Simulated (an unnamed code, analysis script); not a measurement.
Records of electronic-structure calculations.

## Stoner picture of CaMn2P2

It takes space group P-3m1 (No. 164, trigonal). Conventional cell: a = 3.795 Å, b = 3.795 Å, c = 6.782 Å, α = 90.00°, β = 90.00°, γ = 120.00°. Nearest to Ca lie 6 P at 2.91 Å. Nearest to Mn lie 4 P at 2.27 to 2.30 Å. Nearest to P lie 4 Mn at 2.27 to 2.30 Å and 3 Ca at 2.91 Å. Farther neighbours are not listed.

```xyz
5
Lattice="3.7946 0.0000 0.0000 -1.8973 3.2862 0.0000 0.0000 0.0000 6.7817" Properties=species:S:1:pos:R:3 pbc="T T T"
Ca    0.0000    0.0000    0.0000
Mn    0.0000    2.1908    4.1820
Mn    1.8973    1.0954    2.5998
P     1.8973    1.0954    4.8693
P     0.0000    2.1908    1.9124
```

```
method                                             : PBE, PAW set soft_2; collinear runs at fixed total moment and in a field on the spins (and 4 further levels or steps)
program                                            : the unnamed code and analysis script 1
settings of one run                                : cutoff 420 eV, 12×12×6 k-mesh, Fermi-Dirac occupations, smearing width 0.05 eV
notes                                              : The program’s warnings: given order left and seeded moment not kept.
state of the free run                              : ferromagnetic
net moment of the free run                         : 3.89 μB
energy of the free run from the state without spin : -392 meV a cell
lowest of the fixed moments tried                  : M = 3.933 μB, -392 meV
dM/dB between 0 and 300 T                          : 0.363 μB a cell per 1000 T
```

At this level the system is magnetic: the free run keeps 1.87 μB on the largest site. No other order was typed. Among the fixed moments, E(M) falls 392 meV below the state without spin and is lowest near 3.933 μB on this grid.

Wall times in the study that this comes from, which may hold more runs than are used here (unnamed code, CaMn2P2, 5 atoms, cutoff 420 eV), on shared hosts:

| run | level | k-mesh | hardware | runs | wall time |
| --- | --- | --- | --- | --- | --- |
| SCF | PBE, spin-polarised | 10×10×6 | 1 thread of Arm Neoverse V1 | 1 | 48 s |
| SCF, from a saved state | PBE, spin-polarised | 12×12×6 | 2 threads of Arm Neoverse V1 | 1 | 17 s |
| SCF | PBE | 12×12×6 | 1 thread of Arm Neoverse V1 | 2 | 13 s each |
| SCF | PBE, spin-polarised | 12×12×6 | 1 thread of Arm Neoverse V1 | 13 | 43 s to 7.7 min each |

Each time is that of one step. Some steps read the files of earlier runs, which need not all be listed here.

[Logs and program files are shortened in this print: banners, set-up blocks, solver, clock and traceback lines can be left out without a mark of their own.]

[Logs are printed without paths, hosts, clocks, repeated set-up lines and the standing remarks that a program may print on its own settings, such as how far it seeks lower states.]

[Hosts, paths, dates, database ids (printed as entryN), source tags and the programs' standing remarks are cut or masked in the printed files.]
